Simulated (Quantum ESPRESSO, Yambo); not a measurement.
**Quasiparticle gap of KYO2 at +2 % isotropic strain**

```
CELL_PARAMETERS angstrom
      1.75181     1.01141     6.26683
     -1.75181     1.01141     6.26683
      0.00000    -2.02282     6.26683
ATOMIC_POSITIONS crystal
  O  0.22717 0.22717 0.22717
  O  0.77283 0.77283 0.77283
  K  0.00000 0.00000 0.00000
  Y  0.50000 0.50000 0.50000
```

The PBEsol cell relaxed from Materials Project entry mp-8409 was given an isotropic strain of +2 % on all lattice vectors, and the atoms were relaxed again.

Starting point: PBEsol (Quantum ESPRESSO, PseudoDojo norm-conserving, 84 Ry, without SOC). G0W0 in Yambo: 4×4×4 Γ-centred k mesh, 122 bands and a 8 Ry block in the screening, 122 bands in G with the Bruneval-Gonze terminator, plasmon pole fitted at 27.2 eV.

```
Item                                                Result
-------------------------------------------------  -------
PBEsol gap along the band path                     3.85 eV
PBEsol gap between the mesh's edge points (Γ → Γ)  3.85 eV
G0W0 gap between the same points                   5.51 eV
```

```json
[
 {"k point": "Γ", "band": "VB", "E PBEsol (eV)": "0.00", "E QP (eV)": "-0.93", "shift (eV)": "-0.93", "Z": "0.79"},
 {"k point": "Γ", "band": "CB", "E PBEsol (eV)": "3.85", "E QP (eV)": "4.58", "shift (eV)": "0.72", "Z": "0.85"},
 {"k point": "L", "band": "VB", "E PBEsol (eV)": "-0.41", "E QP (eV)": "-1.43", "shift (eV)": "-1.01", "Z": "0.79"},
 {"k point": "L", "band": "CB", "E PBEsol (eV)": "4.90", "E QP (eV)": "6.11", "shift (eV)": "1.21", "Z": "0.84"},
 {"k point": "F", "band": "VB", "E PBEsol (eV)": "-0.24", "E QP (eV)": "-1.24", "shift (eV)": "-1.00", "Z": "0.79"},
 {"k point": "F", "band": "CB", "E PBEsol (eV)": "3.97", "E QP (eV)": "5.05", "shift (eV)": "1.07", "Z": "0.85"}
]
```

Energies count from the PBEsol valence-band maximum.

Convergence of the G0W0 settings was not tested.

The structure is a Materials Project entry; no match was found in the copy of COD used, and its stability was not checked.
